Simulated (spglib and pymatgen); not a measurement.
Space group R32, hexagonal axes (No. 155); a = b = 4.806 Å, c = 13.649 Å, α = β = 90.00°, γ = 120.00°

```json
[
 {"atom": "Mg", "site": "3a", "symmetry": "32", "x": "0.0000", "y": "0.0000", "z": "0.0000"},
 {"atom": "Pd", "site": "9e", "symmetry": ".2", "x": "0.6683", "y": "0.6683", "z": "0.5000"},
 {"atom": "Pd", "site": "6c", "symmetry": "3.", "x": "0.0000", "y": "0.0000", "z": "0.3317"}
]
```

**Question.** Compute the powder pattern for Mo Kα radiation (λ = 0.71073 Å).

**Answer.** Simulated powder pattern, Mo Kα, λ = 0.71073 Å (kinematic, ideal powder, no thermal factors, no anomalous dispersion; the 30 strongest lines at most, above 1 %, up to 2θ = 45°):

```tsv
2θ (°)	d (Å)	I/Imax (%)	hkl
8.96	4.550	3.2	(0003)
10.24	3.981	7.2	(1 0 -1 1)
11.48	3.553	5.7	(0 1 -1 2)
15.48	2.639	2.0	(1 0 -1 4)
17.01	2.403	25	(1 1 -2 0)
17.91	2.283	2.2	(0 1 -1 5)
17.97	2.275	27	(0006)
19.26	2.125	100	(1 1 -2 3)
19.89	2.057	1.1	(0 2 -2 1)
20.57	1.991	1.4	(2 0 -2 2)
24.84	1.652	17	(1 1 -2 6)
26.29	1.563	1.0	(2 1 -3 1)
26.81	1.533	1.2	(1 2 -3 2)
29.68	1.387	18	(3 0 -3 0)
32.17	1.282	20	(1 1 -2 9)
34.41	1.202	2.9	(2 2 -4 0)
34.92	1.184	21	(3 0 -3 6)+(0 3 -3 6)
35.63	1.162	15	(2 2 -4 3)
36.41	1.137	3.0	(0 0 0 12)
39.08	1.062	3.8	(2 2 -4 6)
40.44	1.028	3.4	(1 1 -2 12)
44.34	0.942	6.9	(2 2 -4 9)
```

The structure is the DFT-relaxed one (GGA, GGA+U or r2SCAN) of Materials Project entry mp-976976. (spglib and pymatgen; tolerance 0.01 Å.)
